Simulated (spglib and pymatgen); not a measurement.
**SrLaNiRuO6 in Pc**

Space group Pc (No. 7); a = 5.589 Å, b = 5.674 Å, c = 9.681 Å, α = 90.00°, β = 125.24°, γ = 90.00°

```tsv
atom	site	symmetry	x	y	z
Sr	2a	1	0.7573	0.2107	0.7500
La	2a	1	0.2376	0.2973	0.2481
Ni	2a	1	0.9993	0.2479	0.4997
Ru	2a	1	0.4998	0.2476	0.9999
O	2a	1	0.6593	0.2340	0.2442
O	2a	1	0.8275	0.0477	0.0421
O	2a	1	0.2578	0.0364	0.4565
O	2a	1	0.3237	0.7294	0.2557
O	2a	1	0.1869	0.5394	0.4637
O	2a	1	0.7508	0.5234	0.0399
```

Task: Generate every atomic position in the conventional cell.

Result: 20 atoms, in fractional coordinates:

```tsv
atom	x	y	z
Sr	0.7573	0.2107	0.7500
Sr	0.7573	0.7893	0.2500
La	0.2376	0.2973	0.2481
La	0.2376	0.7027	0.7481
Ni	0.9993	0.2479	0.4997
Ni	0.9993	0.7521	0.9997
Ru	0.4998	0.2476	0.0000
Ru	0.4998	0.7524	0.5000
O	0.6593	0.2340	0.2442
O	0.6593	0.7660	0.7442
O	0.8275	0.0477	0.0421
O	0.8275	0.9523	0.5421
O	0.2578	0.0364	0.4565
O	0.2578	0.9636	0.9565
O	0.3237	0.2706	0.7557
O	0.3237	0.7294	0.2557
O	0.1869	0.4606	0.9637
O	0.1869	0.5394	0.4637
O	0.7508	0.4766	0.5399
O	0.7508	0.5234	0.0399
```

Coordinates from mp-694873 of the Materials Project (computed, not measured). Worked out with spglib and pymatgen to 0.01 Å.
